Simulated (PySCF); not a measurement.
Gas-phase reaction: VOF₃ + SF₃ ⇌ VF₅ + SO + F

Energies from PySCF, thermal terms from the rigid-rotor harmonic-oscillator model, ideal gas at 1 bar. S°(298 K) at PBE0/def2-TZVP differs from the NASA 1993 table for SF₃ (+10 J/mol/K); whether the harmonic model or the table's entry is off was not settled. † marks an energy on the PBE0/def2-TZVP geometry and frequencies; other levels use their own. CCSD(T) freezes the core. 6-31G* has spherical d functions here. Open shells (unrestricted): SF₃ (multiplicity 2), SO (multiplicity 3), F (multiplicity 2, electronic degeneracy 6); the rest are closed-shell singlets. Spin-orbit splitting is ignored; it lowers the true energy and changes the entropy of F. B3LYP is the form with VWN-RPA correlation. CCSD(T) isn't extrapolated to the basis-set limit; its ΔH°(298 K) is 238.2 kJ in def2-SVP and 283.9 kJ in def2-TZVPP. The harmonic model lacks anharmonicity and excited electronic states, which grow with temperature; levels with a mode under 35 cm⁻¹ are left out. Soft modes under 120 cm⁻¹ make the harmonic entropy rough for VF₅. Warning, large T1 diagnostic: VF₅, VOF₃ (CCSD(T)/def2-SVP†).

```json
[
 {"level": "B3LYP/6-31G*", "ΔE electronic, kJ": "238", "ΔH°(298 K), kJ": "234", "ΔS°(298 K), J/K": "107", "ΔG°(1200 K), kJ": "102"},
 {"level": "B3LYP/def2-TZVP†", "ΔE electronic, kJ": "275", "ΔH°(298 K), kJ": "272", "ΔS°(298 K), J/K": "107", "ΔG°(1200 K), kJ": "140"},
 {"level": "CCSD(T)/def2-SVP†", "ΔE electronic, kJ": "241", "ΔH°(298 K), kJ": "238", "ΔS°(298 K), J/K": "107", "ΔG°(1200 K), kJ": "106"},
 {"level": "HF/6-31G*", "ΔE electronic, kJ": "66", "ΔH°(298 K), kJ": "62", "ΔS°(298 K), J/K": "110", "ΔG°(1200 K), kJ": "-74"},
 {"level": "HF/def2-TZVP†", "ΔE electronic, kJ": "84", "ΔH°(298 K), kJ": "81", "ΔS°(298 K), J/K": "107", "ΔG°(1200 K), kJ": "-51"},
 {"level": "PBE/def2-SVP", "ΔE electronic, kJ": "283", "ΔH°(298 K), kJ": "280", "ΔS°(298 K), J/K": "102", "ΔG°(1200 K), kJ": "154"},
 {"level": "PBE0/def2-QZVP†", "ΔE electronic, kJ": "285", "ΔH°(298 K), kJ": "282", "ΔS°(298 K), J/K": "107", "ΔG°(1200 K), kJ": "150"},
 {"level": "PBE0/def2-SVP†", "ΔE electronic, kJ": "251", "ΔH°(298 K), kJ": "248", "ΔS°(298 K), J/K": "107", "ΔG°(1200 K), kJ": "116"},
 {"level": "PBE0/def2-TZVP", "ΔE electronic, kJ": "287", "ΔH°(298 K), kJ": "284", "ΔS°(298 K), J/K": "107", "ΔG°(1200 K), kJ": "152"},
 {"level": "LDA/def2-TZVP†", "ΔE electronic, kJ": "409", "ΔH°(298 K), kJ": "406", "ΔS°(298 K), J/K": "107", "ΔG°(1200 K), kJ": "275"},
 {"level": "ωB97M-V/def2-TZVP†", "ΔE electronic, kJ": "302", "ΔH°(298 K), kJ": "299", "ΔS°(298 K), J/K": "107", "ΔG°(1200 K), kJ": "167"}
]
```
ΔH° is lowest at HF/6-31G* and highest at LDA/def2-TZVP†. No reference value is set beside these.
